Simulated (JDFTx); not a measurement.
System: Mg2Rh(101) (I4/mmm bulk; lattice of mp-12693, not re-optimised at this level), 1x1 cell of 7 atoms in 7 planes (Rh outermost, slab composition Mg4Rh3), area 16.80 Å² a face, 5.7 Å between the outermost planes in a cell 22.1 Å high; k mesh 8×8×1, Fermi width 0.01 Ha, no spin polarisation. Whether this polymorph is the ambient one wasn't checked.

Profiles through the double layer of this slab, charged, in CANDLE, water, 1 M KF; PBE, GBRV ultrasoft potentials, plane waves to 20/100 Ha, a modified build of JDFTx. z is the height above the outermost atoms, φ the plane-averaged electrostatic potential energy of an electron (zero in the bulk liquid), ρ_b the bound charge of solvent and ions, s the cavity shape function (0 in the solid, 1 in the liquid).

```
z (Å)  n (e/Å³)     s  φ (eV)  ρ_b (10⁻³ e/Å³)
-----  --------  ----  ------  ---------------
0.83     0.1285  0.00  -2.379            -2.27
1.29     0.0249  0.01  -1.055            -6.49
1.75     0.0056  0.07  -0.278            -9.35
2.21     0.0013  0.26  -0.098            -2.52
2.67     0.0003  0.55  -0.069            -0.08
3.13     0.0001  0.81  -0.055            -0.03
3.59     0.0000  0.97  -0.047            -0.02
4.05     0.0000  1.00  -0.040            -0.02
4.51     0.0000  1.00  -0.035            -0.02
4.97     0.0000  1.00  -0.030            -0.02
5.43     0.0000  1.00  -0.026            -0.02
5.89     0.0000  1.00  -0.022            -0.01
6.35     0.0000  1.00  -0.019            -0.01
6.81     0.0000  1.00  -0.016            -0.01
7.27     0.0000  1.00  -0.014            -0.01
7.73     0.0000  1.00  -0.012            -0.01
```

Is the electrode positively or negatively charged, and roughly by how much?

Positively: σ = 15.6 μC/cm² per face. The liquid's bound charge is of the opposite sign overall, and far from the surface φ decays with the screening length (3.0 Å).
